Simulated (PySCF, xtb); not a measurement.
CH6O2Si, SMILES CO[SiH2]O.

GFN2-xTB in xtb at its own geometry gives an orbital gap of 6.81 eV and a dipole moment of 1.83 D.

Geometry: B3LYP-D3(BJ)/def2-SVP. Other conformers were not sampled.

Question: What does PySCF with PBE0/def2-TZVP give? (The exact figures need the calculation; the answer reports its results.)

Answer: gap 8.66 eV (levels -8.14 and 0.52 eV), dipole 1.87 D.
